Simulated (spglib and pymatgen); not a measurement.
An unreduced description of a crystal follows.

```yaml
crystal:
  lattice:
    - [6.41975, 7.71360, 6.42107]
    - [9.67265, 1.92634, 6.42107]
    - [6.50243, 0.00000, 0.00000]
  atoms:
    - { symbol: Br, position: [0.83886, 0.21950, 0.66626] }
    - { symbol: Br, position: [0.55059, 0.50830, 0.01986] }
    - { symbol: Br, position: [0.19463, 0.86463, 0.38084] }
    - { symbol: Br, position: [0.99261, 0.60370, 0.80002] }
    - { symbol: Br, position: [0.70434, 0.89250, 0.15362] }
    - { symbol: Br, position: [0.34857, 0.24737, 0.43904] }
    - { symbol: Ti, position: [0.94671, 0.88145, 0.74670] }
    - { symbol: Ti, position: [0.59649, 0.23055, 0.07318] }
```

Task: Determine the space group and list the independent atoms.

Result: Triclinic, point group -1, Pearson symbol aP8; the primitive cell holds 8 atoms. Sites, in one of the equivalent choices of origin:

Space group P-1 (No. 2); a = 6.5024 Å, b = 6.6371 Å, c = 7.4156 Å, α = 64.16°, β = 64.69°, γ = 60.69°

| atom | site | symmetry | x | y | z |
|---|---|---|---|---|---|
| Ti | 2i | 1 | 0.6622 | 0.1751 | 0.0006 |
| Br | 2i | 1 | 0.2795 | 0.4230 | 0.2317 |
| Br | 2i | 1 | 0.4378 | 0.2210 | 0.7687 |
| Br | 2i | 1 | 0.9198 | 0.0673 | 0.2308 |

Structure: Materials Project mp-28214, relaxed with DFT. Worked out with spglib and pymatgen to 0.01 Å.
